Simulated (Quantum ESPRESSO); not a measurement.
Field gradients of TeI₂ from a PBE PAW density (pw.x of a modified build of Quantum ESPRESSO, JTH datasets) with the all-electron reconstruction of Petrilli and co-workers. The input of pw.x:

```
&CONTROL
  calculation = 'scf'
  prefix = 'x'
  pseudo_dir = './pseudo'
  outdir = './out'
  tprnfor = .true.
/
&SYSTEM
  ibrav = 0
  nat = 6
  ntyp = 2
  ecutwfc = 40
  ecutrho = 160
  occupations = 'fixed'
  nbnd = 24
/
&ELECTRONS
  conv_thr = 1e-11
/
ATOMIC_SPECIES
Te 127.600 Te.GGA_PBE-JTH.UPF
I 126.904 I.GGA_PBE-JTH.UPF
CELL_PARAMETERS angstrom
    8.862290000000     0.000000000000     0.000000000000
    0.000000000000     8.862290000000     0.000000000000
    0.000000000000     0.000000000000     4.176310000000
ATOMIC_POSITIONS crystal
Te     0.000000000000     0.000000000000     0.000000000000
Te     0.500000000000     0.500000000000     0.500000000000
I      0.327710000000     0.327710000000     0.000000000000
I      0.672290000000     0.672290000000     0.000000000000
I      0.172290000000     0.827710000000     0.500000000000
I      0.827710000000     0.172290000000     0.500000000000
K_POINTS automatic
3 3 6 0 0 0
```
The cell comes from the Materials Project (a computed structure). It is TeI2 in P4₂/mnm; whether this form has been observed was not checked. Stability against distortions was not tested.

Vzz is the sum of three terms, each taken along its main axis: the smooth valence density, the ions (nucleus and frozen core) with the augmentation charges of all other spheres, and the all-electron minus smooth density in the atom's own sphere. The split hangs on the datasets.  Cores are frozen. Te, I had no test against all-electron runs. Spin–orbit coupling is left out, a limit on Te, I.

```
site                  smooth valence density  ions and other spheres  own sphere  Vzz (a.u.)
--------------------  ----------------------  ----------------------  ----------  ----------
Te (atoms 1, 2)                       -0.002                  -0.129         ___         ___
I (atoms 3, 4, 5, 6)                   0.042                  -0.111         ___         ___
```

Complete the blanks.


- Te (atoms 1, 2), own sphere: -13.421
- Te (atoms 1, 2), Vzz (a.u.): -13.552
- I (atoms 3, 4, 5, 6), own sphere: -6.656
- I (atoms 3, 4, 5, 6), Vzz (a.u.): -6.725
